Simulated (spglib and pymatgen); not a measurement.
## CsP2H3N in P2₁/c

Space group P2₁/c (No. 14); a = 6.9561 Å, b = 13.2202 Å, c = 6.6738 Å, α = γ = 90.00°, β = 106.19°

```tsv
atom	site	symmetry	x	y	z
Cs	4e	1	0.2347	0.1206	0.1884
H	4e	1	0.3215	0.7643	0.1418
H	4e	1	0.6464	0.1460	0.0142
H	4e	1	0.5156	0.3533	0.2685
P	4e	1	0.2069	0.5238	0.1432
P	4e	1	0.0007	0.3987	0.1111
N	4e	1	0.5707	0.3071	0.3943
```

**Question.** How many optical modes are there at Γ, of which symmetry, and which show in IR and Raman spectra?

**Answer.** Point group 2/m, 28 atoms in the primitive cell, 84 modes. Γ = 21Ag + 21Bg + 21Au + 21Bu. Acoustic: Au + 2Bu. IR active: 20Au + 19Bu. Raman active: 21Ag + 21Bg. Silent: none. (Labels as in phonopy's character tables, standard setting.)

Structure: Materials Project mp-1194478, relaxed with DFT. Analysis: spglib and pymatgen, 0.01 Å.
